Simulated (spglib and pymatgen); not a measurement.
A powder of TlSbO$_{3}$ is trigonal.

Simulated powder pattern, Fe Kα, λ = 1.93735 Å (kinematic, ideal powder, no thermal factors, no anomalous dispersion; the 18 strongest lines at most, above 1 %, up to 2θ = 90°):

```
2θ (°)  I/Imax (%)
------  ----------
24.22          9.3
28.68           27
33.48          100
39.33          3.3
42.62           48
45.92          7.3
46.49          9.0
52.18          4.8
53.32          4.8
55.26           25
64.89           34
69.02          4.0
69.57          4.8
72.20           25
77.82          6.9
78.02           13
80.37          3.1
84.61          2.8
```

Question: What lattice and cell parameters give these lines?

Answer: Centring P, a = 5.3307 Å, b = 5.3307 Å, c = 14.7264 Å, α = 90.00°, β = 90.00°, γ = 120.00°. Lines: 24.22° (1 0 -1 0), 28.68° (1 0 -1 2), 33.48° (1 0 -1 3), 39.33° (1 0 -1 4), 42.62° (1 1 -2 0), 45.92° (1 0 -1 5), 46.49° (0006), 52.18° (2 0 -2 2), 53.32° (1 1 -2 4)+(2 -1 -1 4), 55.26° (2 0 -2 3), 64.89° (1 1 -2 6)+(2 -1 -1 6), 69.02° (1 0 -1 8), 69.57° (2 1 -3 2)+(3 -1 -2 2), 72.20° (2 1 -3 3)+(3 -1 -2 3), 77.82° (1 0 -1 9), 78.02° (3 0 -3 0), 80.37° (3 -1 -2 5)+(2 1 -3 5), 84.61° (2 0 -2 8). The structure behind the pattern has space group P-31c (No. 163); the lines alone need not fix it.

The structure is the DFT-relaxed one (GGA, GGA+U or r2SCAN) of Materials Project entry mp-557787. By spglib and pymatgen, symprec 0.01 Å.
